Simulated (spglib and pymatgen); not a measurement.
Space group R-3m, hexagonal axes (No. 166); a = 4.1196 Å, b = 4.1196 Å, c = 22.6604 Å, α = 90.00°, β = 90.00°, γ = 120.00°

```json
[
 {"atom": "Ca", "site": "3a", "symmetry": "-3m", "x": "0.0000", "y": "0.0000", "z": "0.0000"},
 {"atom": "Cu", "site": "6c", "symmetry": "3m", "x": "0.0000", "y": "0.0000", "z": "0.1445"},
 {"atom": "Cu", "site": "6c", "symmetry": "3m", "x": "0.0000", "y": "0.0000", "z": "0.4387"},
 {"atom": "As", "site": "6c", "symmetry": "3m", "x": "0.0000", "y": "0.0000", "z": "0.2522"}
]
```

### Question
List all atoms of the conventional cell.

### Answer
21 atoms, in fractional coordinates:

```tsv
atom	x	y	z
Ca	0.0000	0.0000	0.0000
Ca	0.3333	0.6667	0.6667
Ca	0.6667	0.3333	0.3333
Cu	0.0000	0.0000	0.1445
Cu	0.0000	0.0000	0.8555
Cu	0.3333	0.6667	0.5222
Cu	0.3333	0.6667	0.8112
Cu	0.6667	0.3333	0.1888
Cu	0.6667	0.3333	0.4778
Cu	0.0000	0.0000	0.4387
Cu	0.0000	0.0000	0.5613
Cu	0.3333	0.6667	0.1054
Cu	0.3333	0.6667	0.2280
Cu	0.6667	0.3333	0.7720
Cu	0.6667	0.3333	0.8946
As	0.0000	0.0000	0.2522
As	0.0000	0.0000	0.7478
As	0.3333	0.6667	0.4145
As	0.3333	0.6667	0.9189
As	0.6667	0.3333	0.0811
As	0.6667	0.3333	0.5855
```

The structure is the DFT-relaxed one (GGA, GGA+U or r2SCAN) of Materials Project entry mp-28006. Analysis: spglib and pymatgen, 0.01 Å.
